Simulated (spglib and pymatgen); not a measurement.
```cif
data_As4Ce24Mg92
_chemical_formula_sum 'Ce24 Mg92 As4'
_space_group_name_H-M_alt 'Fm-3m'
_space_group_IT_number 225
_space_group_name_Hall '-F 4 2 3'
_cell_length_a 14.54005
_cell_length_b 14.54005
_cell_length_c 14.54005
_cell_angle_alpha 90.000
_cell_angle_beta 90.000
_cell_angle_gamma 90.000
loop_
_atom_site_label
_atom_site_type_symbol
_atom_site_symmetry_multiplicity
_atom_site_Wyckoff_symbol
_atom_site_fract_x
_atom_site_fract_y
_atom_site_fract_z
_atom_site_occupancy
Ce1 Ce 24 e 0.00000 0.00000 0.20479 1
Mg1 Mg 32 f 0.17173 0.17173 0.17173 1
Mg2 Mg 32 f 0.37754 0.37754 0.37754 1
Mg3 Mg 24 d 0.00000 0.25000 0.25000 1
Mg4 Mg 4 b 0.50000 0.50000 0.50000 1
As1 As 4 a 0.00000 0.00000 0.00000 1
```

Task: List the strongest reflections for Cu Kα radiation (λ = 1.54184 Å).

Result: Simulated powder pattern, Cu Kα, λ = 1.54184 Å (kinematic, ideal powder, no thermal factors, no anomalous dispersion; the 30 strongest lines at most, above 1 %, up to 2θ = 90°):

| 2θ (°) | d (Å) | I/Imax (%) | hkl |
|---|---|---|---|
| 10.54 | 8.395 | 44 | (111) |
| 12.17 | 7.270 | 31 | (200) |
| 21.17 | 4.197 | 39 | (222) |
| 24.49 | 3.635 | 39 | (400) |
| 26.72 | 3.336 | 20 | (331) |
| 27.43 | 3.251 | 18 | (420) |
| 30.11 | 2.968 | 23 | (422) |
| 31.98 | 2.798 | 100 | (511)+(333) |
| 34.91 | 2.570 | 77 | (440) |
| 37.10 | 2.423 | 22 | (600)+(442) |
| 44.50 | 2.036 | 31 | (551)+(711) |
| 44.96 | 2.016 | 13 | (640) |
| 48.07 | 1.893 | 20 | (731)+(553) |
| 50.20 | 1.818 | 6.4 | (800) |
| 51.44 | 1.776 | 19 | (733) |
| 51.85 | 1.763 | 5.4 | (644)+(820) |
| 53.47 | 1.714 | 26 | (822)+(660) |
| 54.67 | 1.679 | 19 | (555)+(751) |
| 57.77 | 1.596 | 5.8 | (753)+(911) |
| 62.60 | 1.484 | 6.5 | (844) |
| 63.68 | 1.461 | 13 | (933)+(771) |
| 65.46 | 1.426 | 6.4 | (10 2 0)+(862) |
| 66.52 | 1.406 | 25 | (951)+(773) |
| 69.65 | 1.350 | 10 | (10 4 0)+(864) |
| 74.72 | 1.270 | 7.2 | (955)+(11 3 1) |
| 75.06 | 1.266 | 11 | (882)+(10 4 4) |
| 76.39 | 1.247 | 5.9 | (10 6 0)+(866) |
| 80.01 | 1.199 | 6.6 | (11 5 1)+(777) |
| 81.64 | 1.179 | 11 | (10 6 4)+(12 2 2) |
| 87.79 | 1.112 | 6.2 | (11 5 5)+(13 1 1) |

Coordinates from mp-1192664 of the Materials Project (computed, not measured). Worked out with spglib and pymatgen to 0.01 Å.
